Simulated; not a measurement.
# Te on Pd(111): change of the work function, part 3 of 5

Wanted: Δφ(θ) for Te/Pd(111), starting from the hcp site.

Plane-wave DFT, LDA, built-in PAW.

So far, work function, upper face (eV): step 2 (the clean slab) 5.63; step 3 (37 atoms, coverage 0.111 ML, cell 3x3) 5.07.

### Step 4. Adsorbate added, k-mesh 6×6×1, coverage 0.25 ML

System of this step: Te/Pd(111). The cell holds 17 atoms: 16 Pd and 1 Te. Its edges and angles: a = 5.501 Å, b = 5.501 Å, c = 27.038 Å, α = 90.0°, β = 90.0°, γ = 60.0°. Vacuum lies along c.

Another coverage, to see how the dipoles act on each other as their distance changes.

input.yaml

```yaml
crystal:
  lattice:
    - [5.5012907577, 0.0, 0.0]
    - [2.7506453788, 4.7642575497, 0.0]
    - [0.0, 0.0, 27.0378770084]
  atoms:
    - { symbol: Pd, position: [0.0, 0.0, 0.332866371] }
    - { symbol: Pd, position: [0.1666666667, 0.1666666667, 0.415931049] }
    - { symbol: Pd, position: [0.3333333333, 0.3333333333, 0.4961548087] }
    - { symbol: Pd, position: [0.0, 0.0, 0.5770130566] }
    - { symbol: Pd, position: [0.0, 0.5, 0.332866371] }
    - { symbol: Pd, position: [0.1666666667, 0.6666666667, 0.415931049] }
    - { symbol: Pd, position: [0.3333333333, 0.8333333333, 0.4961548087] }
    - { symbol: Pd, position: [0.0, 0.5, 0.5770130566] }
    - { symbol: Pd, position: [0.5, 0.0, 0.332866371] }
    - { symbol: Pd, position: [0.6666666667, 0.1666666667, 0.415931049] }
    - { symbol: Pd, position: [0.8333333333, 0.3333333333, 0.4961548087] }
    - { symbol: Pd, position: [0.5, 0.0, 0.5770130566] }
    - { symbol: Pd, position: [0.5, 0.5, 0.332866371] }
    - { symbol: Pd, position: [0.6666666667, 0.6666666667, 0.415931049] }
    - { symbol: Pd, position: [0.8333333333, 0.8333333333, 0.4961548087] }
    - { symbol: Pd, position: [0.5, 0.5, 0.5770130566] }
    - { symbol: Te, position: [0.3333333333, 0.3333333333, 0.667133629] }
kpoints:
  mp_grid: { grid: [6, 6, 1] }
hamiltonian:
  xc: lda
scf:
  occupations: { method: fermi_dirac, width: 0.1 }
  convergence: { dr2_threshold: 1.0e-08 }
efield:
  axis: 3
  dipole_correction: true
  ramp_position: 0.97
  ramp_width: 0.06
relax:
  f_tol: 0.02
  max_steps: 60
  constraints: [{ sites: [0, 1, 4, 5, 8, 9, 12, 13] }]
output:
  bader: true
  dos: { projected: true, e_range: [-8, 4] }
  write_potential: true
  write_density: true
  volumetric_format: npy
  elf: true
```

Command:

```sh
$ dft run input.yaml --threads 4 --pin off --max-ram 12288MiB --backend cpu --events-out ev --progress --plain --runs-dir out
```

Numbers of over 12 decimals in the logs are rounded to 6 here.

Log:

```text
[...]
Crystal: 17 atoms, lattice volume = 708.651 Å³
Basis set: ecut = 420 eV, 13837 PW (Γ)
Bands: 183, of which v1, the nominal top of the filled ones, is band 152 counted from 1 (151 counted from 0)
Symmetry: 6 space group operations
[...]
k-points: 7 of 36 (time reversal used)
[...]
SCF iter   1: F=—  HF=-116335.966057 eV  |F-HF|=—  |Δ(HF+E_count)|=         —  Δρ=1.43e-2  dr2=9.26e0  ethr=1.77e-3  p=0.083 e·Å  D=2.11e-2 V/Å  ΔV_dip=-0.57 eV  dr2_dipole=9.78e-1  V_vac-E_F(+/−)=4.55/5.12 eV  ⟨swp⟩=7.6  Hψ=5669  notcnv=0  defer=60
[...]
SCF iter  14: F=-116335.653064 eV  HF=-116335.653064 eV  |F-HF|=1.02e-9  |Δ(HF+E_count)|=   3.32e-8  Δρ=3.82e-7  dr2=1.88e-9  ethr=3.29e-12  p=0.079 e·Å  D=2.02e-2 V/Å  ΔV_dip=-0.55 eV  dr2_dipole=8.21e-12  V_vac-E_F(+/−)=5.06/5.61 eV  ⟨swp⟩=16.3  Hψ=10136  notcnv=0
SCF 1 converged in 14 iterations: F = -116335.653064 eV  dr2 = 1.88e-9
[...]
relax step   1: F+E_penalty+E_count = -116335.65306437 eV  Δ(F+E_penalty+E_count) = +0.000e0 eV  max|allowed force component| = 3.365e0 eV/Å  Δτ_max = 0.0000 Å  (14 SCF iters, accepted)
[...]
SCF iter  12: F=-116336.387850 eV  HF=-116336.387850 eV  |F-HF|=1.38e-9  |Δ(HF+E_count)|=   2.53e-8  Δρ=5.80e-7  dr2=5.65e-9  ethr=3.29e-12  p=0.111 e·Å  D=2.83e-2 V/Å  ΔV_dip=-0.77 eV  dr2_dipole=2.28e-11  V_vac-E_F(+/−)=4.84/5.61 eV  ⟨swp⟩=14.9  Hψ=8665  notcnv=0
SCF 2 converged in 12 iterations: F = -116336.387850 eV  dr2 = 5.65e-9
relax step   2: F+E_penalty+E_count = -116336.38785044 eV  Δ(F+E_penalty+E_count) = -7.348e-1 eV  max|allowed force component| = 2.602e0 eV/Å  Δτ_max = 0.1949 Å  (12 SCF iters, accepted)
[...]
SCF iter  12: F=-116336.779848 eV  HF=-116336.779848 eV  |F-HF|=4.06e-9  |Δ(HF+E_count)|=   1.95e-8  Δρ=6.35e-7  dr2=7.16e-9  ethr=3.29e-12  p=0.136 e·Å  D=3.47e-2 V/Å  ΔV_dip=-0.94 eV  dr2_dipole=1.38e-9  V_vac-E_F(+/−)=4.68/5.62 eV  ⟨swp⟩=14.3  Hψ=8968  notcnv=0
SCF 3 converged in 12 iterations: F = -116336.779848 eV  dr2 = 7.16e-9
relax step   3: F+E_penalty+E_count = -116336.77984801 eV  Δ(F+E_penalty+E_count) = -3.920e-1 eV  max|allowed force component| = 5.948e-1 eV/Å  Δτ_max = 0.1950 Å  (12 SCF iters, accepted)
[...]
relax step   4: F+E_penalty+E_count = -116336.81991376 eV  Δ(F+E_penalty+E_count) = -4.007e-2 eV  max|allowed force component| = 2.448e-1 eV/Å  Δτ_max = 0.1581 Å  (13 SCF iters, accepted)
[...]
relax step   5: F+E_penalty+E_count = -116336.83375490 eV  Δ(F+E_penalty+E_count) = -1.384e-2 eV  max|allowed force component| = 2.704e-2 eV/Å  Δτ_max = 0.0436 Å  (11 SCF iters, accepted)
SCF iter   1: F=—  HF=-116336.832834 eV  |F-HF|=—  |Δ(HF+E_count)|=         —  Δρ=1.28e-4  dr2=1.38e-4  ethr=4.17e-7  p=0.138 e·Å  D=3.53e-2 V/Å  ΔV_dip=-0.95 eV  dr2_dipole=6.02e-6  V_vac-E_F(+/−)=4.66/5.62 eV  ⟨swp⟩=3.0  Hψ=2251  notcnv=0  defer=25
[...]
SCF iter   8: F=-116336.833802 eV  HF=-116336.833802 eV  |F-HF|=3.46e-9  |Δ(HF+E_count)|=   3.97e-9  Δρ=4.21e-7  dr2=4.62e-9  ethr=3.29e-12  p=0.138 e·Å  D=3.53e-2 V/Å  ΔV_dip=-0.95 eV  dr2_dipole=2.16e-10  V_vac-E_F(+/−)=4.66/5.62 eV  ⟨swp⟩=11.1  Hψ=7968  notcnv=0
SCF 6 converged in 8 iterations: F = -116336.833802 eV  dr2 = 4.62e-9
relax step   6: F+E_penalty+E_count = -116336.83380229 eV  Δ(F+E_penalty+E_count) = -4.739e-5 eV  max|allowed force component| = 4.170e-3 eV/Å  Δτ_max = 0.0028 Å  (8 SCF iters, accepted)
[...]
SCF converged after 8 iterations
Free energy (F): -116336.833802 eV
[...]
Internal energy: -116335.880499 eV  (E = F + TS)
E sigma→0 (E₀):  -116336.357151 eV
Entropy (-TS):   -0.953304 eV (-56.077 meV/atom)
Fermi energy:    3.721776 eV
Dipole field:    D = 0.035257 V/Å  (p = 0.138074 e·Å, saw-weighted, corrected)
Work function:   Φ+ = 4.6646 eV   Φ− = 5.6179 eV
[...]
--- Forces (eV/Å), atoms counted from 1 ---
  atom   1  Pd     0.00000000     0.00000000     0.29152362
  atom   2  Pd    -0.08088946    -0.04670155    -0.35489451
  atom   3  Pd     0.00000000     0.00000000     0.00104855
  atom   4  Pd     0.00000000    -0.00000000     0.00004600
  atom   5  Pd    -0.00949295     0.00548076     0.31150413
  atom   6  Pd    -0.00000000     0.09340311    -0.35489451
  atom   7  Pd     0.00029397    -0.00016972    -0.00043036
  atom   8  Pd     0.00225208    -0.00130024     0.00129131
  atom   9  Pd     0.00000000    -0.01096152     0.31150413
  atom  10  Pd     0.08088946    -0.04670155    -0.35489451
  atom  11  Pd    -0.00000000     0.00033944    -0.00043036
  atom  12  Pd    -0.00000000     0.00260048     0.00129131
  atom  13  Pd     0.00949295     0.00548076     0.31150413
  atom  14  Pd    -0.00000000    -0.00000000    -0.16130102
  atom  15  Pd    -0.00029397    -0.00016972    -0.00043036
  atom  16  Pd    -0.00225208    -0.00130024     0.00129131
  atom  17  Te     0.00000000     0.00000000    -0.00417040
  max |Σ_I F_I| component: 4.42e-4 eV/Å
--- Band table (eV; the first three rows and the last of 7) ---
  k-point 0: bands = [... 148 lower, 3.8416, 3.8778, 3.8778, 4.0506, 4.0506, 4.0544, 4.1217, 4.1217, ... 27 higher]
  k-point 1: bands = [... 148 lower, 3.6343, 3.7225, 3.7973, 3.7981, 3.8670, 3.8744, 3.9229, 4.1419, ... 27 higher]
  k-point 2: bands = [... 148 lower, 3.4436, 3.5663, 3.6239, 3.6331, 3.6944, 3.7921, 3.8595, 4.1085, ... 27 higher]
  k-point 6: bands = [... 148 lower, 3.4040, 3.4431, 3.4455, 3.4737, 3.4798, 3.4909, 3.4976, 3.5036, ... 27 higher]
--- Relaxed structure (6 steps of the walk, 6 accepted, 0 SCFs on fresh bases) ---
  F+E_penalty+E_count = -116336.83380229 eV   max|allowed force component| = 4.170e-3 eV/Å
  atoms:
[...]
- { symbol: Pd, position: [0.166667, 0.166667, 0.415931] }
    - { symbol: Pd, position: [0.333333, 0.333333, 0.496226] }
    - { symbol: Pd, position: [1.315663327894352e-17, 1.3156633278943517e-17, 0.577919] }
    - { symbol: Pd, position: [2.7755575615628914e-17, 0.5, 0.332866371] }
    - { symbol: Pd, position: [0.166667, 0.666667, 0.415931] }
    - { symbol: Pd, position: [0.333773, 0.833114, 0.496902] }
    - { symbol: Pd, position: [-0.00893297, 0.504466, 0.578532] }
    - { symbol: Pd, position: [0.5, 1.3061447348721322e-17, 0.332866371] }
    - { symbol: Pd, position: [0.666667, 0.166667, 0.415931] }
    - { symbol: Pd, position: [0.833114, 0.333773, 0.496902] }
    - { symbol: Pd, position: [0.504466, -0.00893297, 0.578532] }
    - { symbol: Pd, position: [0.500000, 0.500000, 0.332866371] }
    - { symbol: Pd, position: [0.666667, 0.666667, 0.415931] }
    - { symbol: Pd, position: [0.833114, 0.833114, 0.496902] }
    - { symbol: Pd, position: [0.504466, 0.504466, 0.578532] }
    - { symbol: Te, position: [0.333333, 0.333333, 0.648583] }
--- Bader charges: 17 sites ---
  site symbol  charge [e]  shift [e]
     0     Pd     -0.0382     0.0000
     1     Pd      0.0265     0.0000
     2     Pd      0.0216     0.0000
     3     Pd     -0.0217     0.0001
     4     Pd     -0.0312     0.0000
     5     Pd      0.0265     0.0000
     6     Pd      0.0000     0.0000
     7     Pd     -0.0979     0.0016
     8     Pd     -0.0312     0.0000
     9     Pd      0.0265     0.0000
    10     Pd      0.0000     0.0000
    11     Pd     -0.0979     0.0016
    12     Pd     -0.0313     0.0000
    13     Pd      0.0327     0.0000
    14     Pd      0.0000     0.0000
    15     Pd     -0.0979     0.0016
    16     Te      0.3133     0.0047
  estimated error of the sums over rays = 2.0e-4 e
```

Wall time 4 min (4 threads of Arm Neoverse V1, shared host); peak memory 3 GiB.

The steps of the relaxation:

| step | energy less that of the first step (eV) | largest force component (eV/Å) |
| --- | --- | --- |
| 1 | 0.0000 | 3.3646 |
| 2 | -0.7348 | 2.6017 |
| 3 | -1.1268 | 0.5948 |
| 4 | -1.1669 | 0.2448 |
| 5 | -1.1807 | 0.0270 |
| 6 | -1.1807 | 0.0042 |

The run keeps the 6 symmetry operations that it works with, so distortions that break them were not tested.

The atoms that moved most (Å):

| atom | dx | dy | dz | length |
| --- | --- | --- | --- | --- |
| Te17 | 0.000 | 0.000 | -0.502 | 0.502 |
| Pd16 | 0.037 | 0.021 | 0.041 | 0.059 |
| Pd12 | 0.000 | -0.043 | 0.041 | 0.059 |
| Pd8 | -0.037 | 0.021 | 0.041 | 0.059 |
| Pd4 | 0.000 | 0.000 | 0.025 | 0.025 |
| Pd7 | 0.002 | -0.001 | 0.020 | 0.020 |
| Pd11 | 0.000 | 0.002 | 0.020 | 0.020 |
| Pd15 | -0.002 | -0.001 | 0.020 | 0.020 |

The relaxed structure:

```cif
data_structure
_symmetry_space_group_name_H-M 'P 1'
_symmetry_Int_Tables_number 1
_cell_length_a 5.5013
_cell_length_b 5.5013
_cell_length_c 27.0379
_cell_angle_alpha 90.000
_cell_angle_beta 90.000
_cell_angle_gamma 60.000
_cell_volume 708.65
loop_
_atom_site_label
_atom_site_type_symbol
_atom_site_fract_x
_atom_site_fract_y
_atom_site_fract_z
_atom_site_occupancy
Pd1 Pd 0.00000 0.00000 0.33287 1
Pd2 Pd 0.16667 0.16667 0.41593 1
Pd3 Pd 0.33333 0.33333 0.49623 1
Pd4 Pd 0.00000 0.00000 0.57792 1
Pd5 Pd 0.00000 0.50000 0.33287 1
Pd6 Pd 0.16667 0.66667 0.41593 1
Pd7 Pd 0.33377 0.83311 0.49690 1
Pd8 Pd 0.99107 0.50447 0.57853 1
Pd9 Pd 0.50000 0.00000 0.33287 1
Pd10 Pd 0.66667 0.16667 0.41593 1
Pd11 Pd 0.83311 0.33377 0.49690 1
Pd12 Pd 0.50447 0.99107 0.57853 1
Pd13 Pd 0.50000 0.50000 0.33287 1
Pd14 Pd 0.66667 0.66667 0.41593 1
Pd15 Pd 0.83311 0.83311 0.49690 1
Pd16 Pd 0.50447 0.50447 0.57853 1
Te17 Te 0.33333 0.33333 0.64858 1
```

This step gave:

```
energy at zero smearing        : -116336.3572 eV
work function, upper face      : 4.665 eV
work function, lower face      : 5.618 eV
dipole along the normal        : 0.1381 e·Å
step between the vacuum levels : -0.9533 eV
```

The density of states has structure finer than the step of the table below, so its rows give means over 0.25 eV, whole bins alone (the curve runs from -8 to 1.98 eV). Peaks (eV: height): -3.760: 52.9, -3.010: 47.8, -2.890: 49.9, -2.740: 71.6, -2.620: 57.8, -2.230: 47.9, -0.270: 61.0.

Density of states against energy, zero at the Fermi level; means over each step:

| energy (eV) | density of states (states/eV a cell) |
| --- | --- |
| -7.25 | 0 |
| -7.00 | 0.0831 |
| -6.75 | 1.01 |
| -6.50 | 1.06 |
| -6.25 | 1.20 |
| -6.00 | 1.42 |
| -5.75 | 3.85 |
| -5.50 | 5.20 |
| -5.25 | 14.3 |
| -5.00 | 23.3 |
| -4.75 | 33.6 |
| -4.50 | 27.3 |
| -4.25 | 27.4 |
| -4.00 | 24.7 |
| -3.75 | 26.8 |
| -3.50 | 21.6 |
| -3.25 | 26.2 |
| -3.00 | 32.7 |
| -2.75 | 48.9 |
| -2.50 | 32.1 |
| -2.25 | 36.3 |
| -2.00 | 27.9 |
| -1.75 | 28.3 |
| -1.50 | 30.3 |
| -1.25 | 28.9 |
| -1.00 | 34.1 |
| -0.75 | 28.9 |
| -0.50 | 29.5 |
| -0.25 | 40.2 |
| 0.00 | 31.4 |
| 0.25 | 10.1 |
| 0.50 | 9.27 |
| 0.75 | 4.25 |
| 1.00 | 4.28 |
| 1.25 | 4.26 |
| 1.50 | 4.54 |
| 1.75 | 4.60 |

Projected DOS per atom over height of the atomic layer and energy from the Fermi level. Layers: Pd4 Pd4 Pd4 Pd4 Te from below.

Ten even steps from '_' (0.00 states/eV) to '@' (2.62 states/eV), each cell a mean:
```
__________
__________
__________
..__....++
%%@@##==--
%%****++::
@@****##::
%%++****::
%%++++##::
@@******::
%%@@@@@@::
==++****--
++++++**==
++##==**--
--%%%%**--
..==##==--
____....::
__________
__________
__________
__________
__________
```
Columns: height of the atomic layer (Å) from 9 to 17.5 (not evenly spaced); rows upwards: energy from the Fermi level (eV) from -7.96 to 1.95.

Valence density in the ca plane at fractional y = 0.333, with atoms of Pd and Te within 0.2 Å of it. It is the smooth field of the valence electrons, not physical close to the nuclei.

Ten steps, logarithmic in the rise over the least value, from '0' (0 e/Å³) to '9' (14 e/Å³), each cell a mean:
```
23321223322367752223321000000000000000000000
22211112222589973222211000000000000000000000
12111112222589974222211000000000000000000000
22211122222478863222221000000000000000000000
34322234432245532234331100000000000000000000
45432245532222222245532111100000000000000000
45432245532222222245532222210000000000000000
34322234322345532233333344321000000000000000
22211122222478863222223588632100000000000000
12111112222589973212223799842100000000000000
22211122222589973222223699742100000000000000
23221223322367752223333466531000000000000000
44432245432234322234432333221000000000000000
55532345532222222245532221110000000000000000
45432244432233322234432110000000000000000000
```
Columns run along c (16.0 Å, from fractional 0.32 to 0.91 of the cell), rows up along a (5.5 Å). Atoms in or near the plane, at fractional coordinates: Pd at (0.50, 0.33), Pd at (0.50, 0.83), Te at (0.65, 0.33).

ELF in the ca plane at fractional y = 0.333, with atoms of Pd and Te within 0.2 Å of it. It is the smooth field of the valence electrons, not physical close to the nuclei.

Ten even steps from '0' (0.00) to '9' (0.79), each cell a mean:
```
23222222222356642223322211110000000000000000
22221122222465563222222110000000000000000000
22221122222464563222222100000000000000000000
22222222222466653222222111000000000000000000
33322233322244432233332222221100000000000000
45432245432222222234432456665320000000000000
45432245432222222234433567898642000000000000
33322233322245432223335555789863100000000000
22222222222466652222245411479974100000000000
22221122222564563222244200279984200000000000
22221222222465563222245300379974100000000000
22222223222356542222235534689963100000000000
44322234432233322234334666799752100000000000
45432245532222222245433567777531000000000000
44322234432223322234432334443210000000000000
```
Columns run along c (16.0 Å, from fractional 0.32 to 0.91 of the cell), rows up along a (5.5 Å). Atoms in or near the plane, at fractional coordinates: Pd at (0.50, 0.33), Pd at (0.50, 0.83), Te at (0.65, 0.33).

Electrostatic potential energy in the ca plane at fractional y = 0.333, with atoms of Pd and Te within 0.2 Å of it. With pseudopotentials it is smooth inside the atoms' cores, unlike the true potential.

Values in eV, 8 rows by 16 columns, each cell a mean:
```
  3   6   4   4 -22 -23   4   3   8   9   9   9   9   9   9   9
  5   7   6   5 -27 -28   4   6   8   9   9   9   9   9   9   9
 -7   3  -6   0  -5  -6   1  -5   7   8   8   9   9   9   9   9
-14   2 -11  -2   2   2   0 -10   0  -2   7   8   9   9   9   9
  2   6   4   4 -22 -22   4   2  -7  -3   2   8   9   9   9   9
  5   7   6   4 -27 -27   5   3  -4   2   1   8   9   9   9   9
 -7   3  -6   0  -6  -5   2  -5  -6  -8   6   8   9   9   9   9
-14   2 -11  -2   2   2  -1 -11   5   6   8   9   9   9   9   9
```
Columns run along c (16.0 Å, from fractional 0.32 to 0.91 of the cell; values clipped at the 3rd and 97th percentile), rows up along a (5.5 Å). Atoms in or near the plane, at fractional coordinates: Pd at (0.50, 0.33), Pd at (0.50, 0.83), Te at (0.65, 0.33).

The relaxation took 6 steps and lowered the energy by 1.2 eV; the largest force on the free atoms ends at 0.0042 eV/Å.

By hand: a sheet of dipoles makes a step −p/(ε₀A) in the electron's potential. With e/ε₀ = 180.95 V·Å, p = 0.1381 e·Å and A = 26.21 Å², that is −180.95 × (0.1381) / 26.21 = -0.953 eV, and the two vacuum levels of the run differ by -0.953 eV.

The covered face has 4.66 eV, -0.96 eV against the clean one; the bare back face has moved by -0.03 eV, a measure of how thin the slab is.

### Step 5. The covered slab, k-mesh 6×6×1, coverage 0.5 ML

System of this step: Te/Pd(111). The cell holds 18 atoms: 16 Pd and 2 Te. Its edges and angles: a = 5.501 Å, b = 5.501 Å, c = 27.038 Å, α = 90.0°, β = 90.0°, γ = 60.0°. Vacuum lies along c.

Another coverage, to see how the dipoles act on each other as their distance changes.

input.yaml: that of step 4 with these lines changed.

```diff
@@ -23,2 +23,3 @@
     - { symbol: Te, position: [0.3333333333, 0.3333333333, 0.667133629] }
+    - { symbol: Te, position: [0.8333333333, 0.3333333333, 0.667133629] }
 kpoints:
@@ -45,2 +46 @@
   volumetric_format: npy
-  elf: true
```

Log:

```text
[...]
Crystal: 18 atoms, lattice volume = 708.651 Å³
Basis set: ecut = 420 eV, 13837 PW (Γ)
Bands: 192, of which v1, the nominal top of the filled ones, is band 160 counted from 1 (159 counted from 0)
Symmetry: 4 space group operations
[...]
k-points: 13 of 36 (time reversal used)
[...]
2     Pd      0.0056     0.0000
     3     Pd     -0.0796     0.0012
     4     Pd     -0.0321     0.0000
     5     Pd      0.0297     0.0000
     6     Pd     -0.0167     0.0000
     7     Pd     -0.1091     0.0006
[...]
14     Pd     -0.0167     0.0000
    15     Pd     -0.1091     0.0006
    16     Te      0.2079     0.0018
    17     Te      0.2079     0.0018
  estimated error of the sums over rays = 2.9e-4 e
[key lines of the parts left out:]
SCF converged after 8 iterations
Free energy (F): -123164.475137 eV
Fermi energy:    4.521056 eV
Dipole field:    D = 0.052248 V/Å  (p = 0.204618 e·Å, saw-weighted, corrected)
Work function:   Φ+ = 4.2136 eV   Φ− = 5.6263 eV
```

Wall time 7.9 min (4 threads); peak memory 3.6 GiB.

Step by step:

| step | energy less that of the first step (eV) | largest force component (eV/Å) |
| --- | --- | --- |
| 1 | 0.0000 | 1.5553 |
| 2 | -0.6600 | 0.6800 |
| 3 | -0.7432 | 0.5084 |
| 4 | -0.7730 | 0.1193 |
| 5 | -0.7755 | 0.0216 |
| 6 | -0.7756 | 0.0017 |

Forces are held to the 4 operations that the run works with; a distortion that breaks them can't arise in this run.

The atoms that moved most (Å):

| atom | dx | dy | dz | length |
| --- | --- | --- | --- | --- |
| Te18 | 0.000 | -0.184 | -0.310 | 0.360 |
| Te17 | 0.000 | -0.184 | -0.310 | 0.360 |
| Pd8 | 0.000 | -0.003 | 0.079 | 0.079 |
| Pd16 | 0.000 | -0.003 | 0.079 | 0.079 |
| Pd12 | 0.000 | -0.063 | 0.042 | 0.076 |
| Pd4 | 0.000 | -0.063 | 0.042 | 0.076 |
| Pd7 | 0.000 | -0.008 | 0.017 | 0.019 |
| Pd15 | 0.000 | -0.008 | 0.017 | 0.019 |

The relaxed structure:

```xyz
18
Lattice="5.5013 0.0000 0.0000 2.7506 4.7643 0.0000 0.0000 0.0000 27.0379" Properties=species:S:1:pos:R:3
Pd    0.0000    0.0000    9.0000
Pd    1.3753    0.7940   11.2459
Pd    2.7506    1.5930   13.4305
Pd    0.0000   -0.0631   15.6430
Pd    1.3753    2.3821    9.0000
Pd    2.7506    3.1762   11.2459
Pd    4.1260    3.9623   13.4322
Pd    1.3753    2.3793   15.6797
Pd    2.7506    0.0000    9.0000
Pd    4.1260    0.7940   11.2459
Pd    5.5013    1.5930   13.4305
Pd    2.7506   -0.0631   15.6430
Pd    4.1260    2.3821    9.0000
Pd    5.5013    3.1762   11.2459
Pd    6.8766    3.9623   13.4322
Pd    4.1260    2.3793   15.6797
Te    2.7506    1.4036   17.7283
Te    5.5013    1.4036   17.7283
```

The relaxation took 6 steps and lowered the energy by 0.78 eV; the largest force on the free atoms ends at 0.0017 eV/Å.

The covered face has 4.21 eV, -1.41 eV against the clean one; the bare back face has moved by -0.02 eV, a measure of how thin the slab is.

(Continued in part 4 of 5.)

[Logs are printed without paths, hosts, clocks, repeated set-up lines and the standing remarks that a program may print on its own settings, such as how far it seeks lower states.]

[Hosts, paths, dates, database ids (printed as entryN), source tags and the programs' standing remarks are cut or masked in the printed files.]

[Maps of the electrostatic potential energy from the program leave out the sawtooth potential of an applied field or a dipole correction, so their vacuum need not be flat; planar profiles and work functions include it.]

[The density of states shown here was stored with 400 of the rows of the run's finer table, so its peaks can read low, often by over a quarter, or be missed, and its means over a window can be off by a tenth or more.]
